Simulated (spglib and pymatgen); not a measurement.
# Gd₃In in Pm-3m

Space group Pm-3m (No. 221); a = b = c = 4.8902 Å, α = β = γ = 90.00°

| atom | site | symmetry | x | y | z |
|---|---|---|---|---|---|
| Gd | 3c | 4/mm.m | 0.0000 | 0.5000 | 0.5000 |
| In | 1a | m-3m | 0.0000 | 0.0000 | 0.0000 |

In a 2×2×2 supercell of the conventional cell, repeated periodically, the In atom at (0.0000, 0.0000, 0.0000) of the first cell is removed; no atom relaxes.

### Question
Which space group has the crystal after this change?

### Answer
Cubic, point group m-3m (order 48, from 48), Pearson symbol cP31. (No energy is implied.) Sites in one of the equivalent settings:

Space group Pm-3m (No. 221); a = b = c = 9.780 Å, α = β = γ = 90.00°

```tsv
atom	site	symmetry	x	y	z
Gd	12i	m.m2	0.0000	0.2500	0.2500
Gd	12j	m.m2	0.2500	0.2500	0.5000
In	3d	4/mm.m	0.0000	0.0000	0.5000
In	3c	4/mm.m	0.0000	0.5000	0.5000
In	1b	m-3m	0.5000	0.5000	0.5000
```

The structure is the DFT-relaxed one (GGA, GGA+U or r2SCAN) of Materials Project entry mp-1184479. (spglib and pymatgen; tolerance 0.01 Å.)
